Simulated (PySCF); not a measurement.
Gas-phase reaction: 3 BH2F + B2O2 → BF(OH)2 + 4 BH + 2 F

Computed with PySCF and rigid-rotor harmonic-oscillator thermochemistry at 1 bar. † marks an energy on the PBE0/def2-TZVP geometry and frequencies; other levels use their own. CCSD(T) freezes the core. 6-31G* has spherical d functions here. Open shells (unrestricted): F (multiplicity 2, electronic degeneracy 6); the rest are closed-shell singlets. Spin-orbit splitting is ignored; it lowers the true energy and changes the entropy of F. B3LYP is the form with VWN-RPA correlation. BH2F, BF(OH)2: computed as isolated molecules; such fragments, hydroxides, amides, oligomers or adducts are transient or little studied in the gas. CCSD(T) isn't extrapolated to the basis-set limit; its ΔH°(298 K) is 2238.0 kJ in def2-SVP and 2202.4 kJ in def2-TZVPP. The harmonic model lacks anharmonicity and excited electronic states, which grow with temperature; levels with a mode under 35 cm⁻¹ are left out. Internal rotation in BF(OH)2 is treated as a harmonic vibration of one conformer, which makes the entropy rough. Warning, large T1 diagnostic: B2O2 (CCSD(T)/def2-SVP†, CCSD(T)/def2-TZVPP†).

ΔH° and ΔS° at 298 K: B3LYP/6-31G* 2404 kJ, 369 J/K; CCSD(T)/def2-SVP† 2238 kJ, 369 J/K; CCSD(T)/def2-TZVPP† 2202 kJ, 369 J/K; HF/6-31G* 1947 kJ, 370 J/K; ωB97X-V/def2-TZVP† 2307 kJ, 369 J/K.

With the heat capacities included, give log10 K (1 bar) at 600, 1000, 1200, 2000, 2500 K from B3LYP/6-31G*, CCSD(T)/def2-SVP†, CCSD(T)/def2-TZVPP†, HF/6-31G*, ωB97X-V/def2-TZVP†.


```json
[
 {"T (K)": "600", "B3LYP/6-31G*": "-189.6", "CCSD(T)/def2-SVP†": "-175.1", "CCSD(T)/def2-TZVPP†": "-172.0", "HF/6-31G*": "-149.7", "ωB97X-V/def2-TZVP†": "-181.2"},
 {"T (K)": "1000", "B3LYP/6-31G*": "-105.3", "CCSD(T)/def2-SVP†": "-96.7", "CCSD(T)/def2-TZVPP†": "-94.8", "HF/6-31G*": "-81.4", "ωB97X-V/def2-TZVP†": "-100.3"},
 {"T (K)": "1200", "B3LYP/6-31G*": "-84.2", "CCSD(T)/def2-SVP†": "-77.0", "CCSD(T)/def2-TZVPP†": "-75.5", "HF/6-31G*": "-64.2", "ωB97X-V/def2-TZVP†": "-80.1"},
 {"T (K)": "2000", "B3LYP/6-31G*": "-42.0", "CCSD(T)/def2-SVP†": "-37.8", "CCSD(T)/def2-TZVPP†": "-36.9", "HF/6-31G*": "-30.0", "ωB97X-V/def2-TZVP†": "-39.6"},
 {"T (K)": "2500", "B3LYP/6-31G*": "-29.4", "CCSD(T)/def2-SVP†": "-26.0", "CCSD(T)/def2-TZVPP†": "-25.3", "HF/6-31G*": "-19.7", "ωB97X-V/def2-TZVP†": "-27.5"}
]
```
